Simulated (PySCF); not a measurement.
Gas-phase reaction: Ge₂H₆ + 3 C₄H₈ (isobutene) = 2 Ge(CH₃)₄ + 2 C₂H₃ (vinyl)

Computed with PySCF and rigid-rotor harmonic-oscillator thermochemistry at 1 bar. † marks an energy on the PBE0/def2-TZVP geometry and frequencies. Open shells (unrestricted): C₂H₃ (vinyl) (multiplicity 2); the rest are closed-shell singlets. B3LYP is the form with VWN-RPA correlation. Ge: all electrons, no relativistic terms. The harmonic model lacks anharmonicity and excited electronic states, which grow with temperature; levels with a mode under 35 cm⁻¹ are left out. Internal rotation in Ge₂H₆, C₄H₈ (isobutene), Ge(CH₃)₄ is treated as a harmonic vibration of one conformer, which makes the entropy rough.

ΔH° and ΔS° at 298 K: B3LYP/def2-TZVP† 282 kJ, 54 J/K; M06-2X/def2-TZVP† 234 kJ, 54 J/K; r2SCAN/def2-TZVP† 243 kJ, 54 J/K.

Problem. With the heat capacities included, give log10 K (1 bar) at 600, 1200, 1400, 1600, 2000 K from B3LYP/def2-TZVP†, M06-2X/def2-TZVP†, r2SCAN/def2-TZVP†.

Solution. 
| T (K) | B3LYP/def2-TZVP† | M06-2X/def2-TZVP† | r2SCAN/def2-TZVP† |
|---|---|---|---|
| 600 | -21.4 | -17.2 | -18.0 |
| 1200 | -8.5 | -6.4 | -6.8 |
| 1400 | -6.7 | -4.9 | -5.2 |
| 1600 | -5.3 | -3.7 | -4.0 |
| 2000 | -3.3 | -2.1 | -2.3 |
